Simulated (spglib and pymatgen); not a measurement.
Film: PrSi2Ni, Cmcm (No. 63), a = 4.1813 Å, b = 16.4395 Å, c = 4.0629 Å, α = β = γ = 90.00°.

Substrate: GaAs, F-43m (No. 216), a = b = c = 5.7502 Å, α = β = γ = 90.00°; face (111).

Problem. Find a small coincidence cell for low-index faces of PrSi2Ni on GaAs (111), and its misfit.

Solution. This is not unique; one that fits is lattice matching after Zur and McGill, cells up to 250 Å², about 3 % in length and 1 % in angle, strain as put on the film; geometry alone, chemistry at the interface ignored.

```tsv
film face	film meshes	substrate meshes	area (Å²)	side 1 (Å)	side 2 (Å)	angle (°)	strain 1 (%)	strain 2 (%)
(100)	3	14	200.4	4.07	49.30	90.0	+0.1	-0.0
(010)	5	6	85.9	4.07	21.13	90.0	+0.1	+1.1
(001)	3	7	100.2	4.07	24.73	85.3	-2.8	-0.1
(110)	5	12	171.8	4.07	42.26	90.0	+0.1	-0.4
```

GaAs: Coordinates from mp-2534 of the Materials Project (computed, not measured).

The structure is the DFT-relaxed one (GGA, GGA+U or r2SCAN) of Materials Project entry mp-5493. Worked out with spglib and pymatgen to 0.01 Å.
